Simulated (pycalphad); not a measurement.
CALPHAD calculation (pycalphad, COST 507 light-alloy database (1999)), 1 atm. The database dates from 1999; later assessments differ in places, in temperatures and in the compounds included.

# Sn-31.76Zn (wt.%): equilibrium cooling sequence

```csv
T (K),phases above,phases below
597.8,liquid,hcp (Zn) + liquid
471.7,hcp (Zn) + liquid,bct (Sn) + hcp (Zn)
```

Changes were sought between steps of 25 K, so a narrower field can be missed.
